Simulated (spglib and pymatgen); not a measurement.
**Na2B2Se7 structure problem**

The cell below is in an arbitrary setting: basis, origin, orientation and order of atoms are not standard.

```yaml
crystal:
  lattice:
    - [5.79360, -0.29845, -3.46184]
    - [-6.12053, -0.03228, -10.24030]
    - [-0.78742, 6.68967, 4.69725]
  atoms:
    - { symbol: B, position: [0.40057, 0.98299, 0.78971] }
    - { symbol: B, position: [0.72817, 0.28287, 0.31915] }
    - { symbol: B, position: [0.96345, 0.48299, 0.78971] }
    - { symbol: B, position: [0.16529, 0.78287, 0.31915] }
    - { symbol: Na, position: [0.23815, 0.09177, 0.33703] }
    - { symbol: Na, position: [0.45555, 0.67409, 0.77183] }
    - { symbol: Na, position: [0.67319, 0.59177, 0.33703] }
    - { symbol: Na, position: [0.89059, 0.17409, 0.77183] }
    - { symbol: Se, position: [0.18915, 0.46465, 0.03029] }
    - { symbol: Se, position: [0.71329, 0.30121, 0.07857] }
    - { symbol: Se, position: [0.04304, 0.38293, 0.55443] }
    - { symbol: Se, position: [0.41545, 0.96465, 0.03029] }
    - { symbol: Se, position: [0.65003, 0.90851, 0.72827] }
    - { symbol: Se, position: [0.47871, 0.35735, 0.38059] }
    - { symbol: Se, position: [0.08570, 0.88293, 0.55443] }
    - { symbol: Se, position: [0.76027, 0.11080, 0.30981] }
    - { symbol: Se, position: [0.65255, 0.40851, 0.72827] }
    - { symbol: Se, position: [0.12385, 0.61080, 0.30981] }
    - { symbol: Se, position: [0.47619, 0.85735, 0.38059] }
    - { symbol: Se, position: [0.00489, 0.65506, 0.79905] }
    - { symbol: Se, position: [0.93959, 0.80121, 0.07857] }
    - { symbol: Se, position: [0.36847, 0.15506, 0.79905] }
```

Task: Find the space group, the conventional cell and the occupied Wyckoff positions.

Result: Monoclinic, point group 2/m, Pearson symbol mS44; the primitive cell holds 22 atoms. Sites, in one of the equivalent choices of origin:

Space group C2/c (No. 15); a = 14.9701 Å, b = 6.7557 Å, c = 11.9300 Å, α = γ = 90.00°, β = 119.15°

```
atom  site  symmetry       x       y       z
----  ----  --------  ------  ------  ------
Na      8f         1  0.1087  0.2175  0.5412
B       8f         1  0.3824  0.2186  0.1499
Se      4e         2  0.0000  0.5213  0.2500
Se      8f         1  0.1223  0.3182  0.0221
Se      8f         1  0.2621  0.1132  0.1683
Se      8f         1  0.0869  0.0013  0.7756
```

Coordinates from mp-5004 of the Materials Project (computed, not measured). Worked out with spglib and pymatgen to 0.01 Å.
